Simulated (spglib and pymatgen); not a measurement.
# CeAlSi2: a form to analyse

The cell below is in an arbitrary setting: basis, origin, orientation and order of atoms are not standard.

```cif
data_Al2Ce2Si4
_chemical_formula_sum 'Al2 Ce2 Si4'
_space_group_name_H-M_alt 'P 1'
_space_group_IT_number 1
_cell_length_a 11.67481
_cell_length_b 11.67481
_cell_length_c 4.14447
_cell_angle_alpha 79.776
_cell_angle_beta 69.207
_cell_angle_gamma 20.448
loop_
_space_group_symop_operation_xyz
  'x, y, z'
loop_
_atom_site_label
_atom_site_type_symbol
_atom_site_fract_x
_atom_site_fract_y
_atom_site_fract_z
_atom_site_occupancy
Al1 Al 0.27896 0.48656 0.02025 1
Al2 Al 0.44058 0.15323 0.52531 1
Ce1 Ce 0.18089 0.81989 0.45166 1
Ce2 Ce 0.53865 0.81989 0.09390 1
Si1 Si 0.67555 0.15323 0.29034 1
Si2 Si 0.02950 0.15323 0.93639 1
Si3 Si 0.69004 0.48656 0.60917 1
Si4 Si 0.04399 0.48656 0.25522 1
```

**Question.** Find the space group, the conventional cell and the occupied Wyckoff positions.

**Answer.** Trigonal, point group -3m, Pearson symbol hP8; the primitive cell holds 8 atoms. Sites, in one of the equivalent choices of origin:

Space group P-3m1 (No. 164); a = 4.1445 Å, b = 4.1445 Å, c = 10.9144 Å, α = 90.00°, β = 90.00°, γ = 120.00°

| atom | site | symmetry | x | y | z |
|---|---|---|---|---|---|
| Ce | 2c | 3m. | 0.0000 | 0.0000 | 0.1789 |
| Al | 2d | 3m. | 0.3333 | 0.6667 | 0.4141 |
| Si | 2d | 3m. | 0.3333 | 0.6667 | 0.0031 |
| Si | 2d | 3m. | 0.6667 | 0.3333 | 0.3509 |

Structure: Materials Project mp-9400, relaxed with DFT. (spglib and pymatgen; tolerance 0.01 Å.)
